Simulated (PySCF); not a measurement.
Gas-phase reaction: BH₂Cl + B ⇌ Cl + 2 BH

Energies from PySCF, thermal terms from the rigid-rotor harmonic-oscillator model, ideal gas at 1 bar. † marks an energy on the PBE0/def2-TZVP geometry and frequencies; other levels use their own. CCSD(T) freezes the core. Open shells (unrestricted): B (multiplicity 2), Cl (multiplicity 2); the rest are closed-shell singlets. Spin-orbit splitting is ignored; it lowers the true energy and changes the entropy of B, Cl. B3LYP is the form with VWN-RPA correlation. BH₂Cl: computed as isolated molecules; such fragments, hydroxides, amides, oligomers or adducts are transient or little studied in the gas. CCSD(T) isn't extrapolated to the basis-set limit.

CCSD(T)/def2-SVP† gives ΔH°(298 K) = 500 kJ.

Task: What do B3LYP/def2-TZVP†, PBE0/def2-TZVP, BLYP/def2-TZVP† give?

Result: B3LYP/def2-TZVP†: 527 kJ; PBE0/def2-TZVP: 559 kJ; BLYP/def2-TZVP†: 521 kJ. For scale, ΔH°(298 K) is 500 kJ at this level, 528 kJ at ωB97M-V/def2-TZVP†, and runs from 430 to 625 kJ over the 20 levels computed.
